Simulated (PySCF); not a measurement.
Gas-phase reaction: AlF2 + 2 Al2O ⇌ 2 FO + 5 Al

Energies from PySCF, thermal terms from the rigid-rotor harmonic-oscillator model, ideal gas at 1 bar. Table values come from the NASA 1993 polynomials. After a fit of one offset per element over all species, the range-separated, M06-2X, PBE0/def2-QZVP and CCSD(T)/def2-TZVPP enthalpies, where run, lie to one side of the table for AlF2 (+60 kJ/mol), Al2O (-34 kJ/mol): a fault of the table's entry, another state or a shared error of the levels is possible; this was not checked at source. † marks an energy on the PBE0/def2-TZVP geometry and frequencies. CCSD(T) freezes the core. Open shells (unrestricted): AlF2 (multiplicity 2), FO (multiplicity 2), Al (multiplicity 2); the rest are closed-shell singlets. Spin-orbit splitting is ignored; it lowers the true energy and changes the entropy of FO, Al. CCSD(T) isn't extrapolated to the basis-set limit. The table's entry may be an old estimate for AlF2, Al2O, FO (not checked at source). Warning, large T1 diagnostic: Al2O (CCSD(T)/def2-SVP†).

CCSD(T)/def2-SVP† gives ΔH°(298 K) = 2660.9 kJ.

What does ωB97M-V/def2-TZVP† give, and where does the table lie?

ωB97M-V/def2-TZVP†: 2795.4 kJ. Table: 2851.0 kJ.
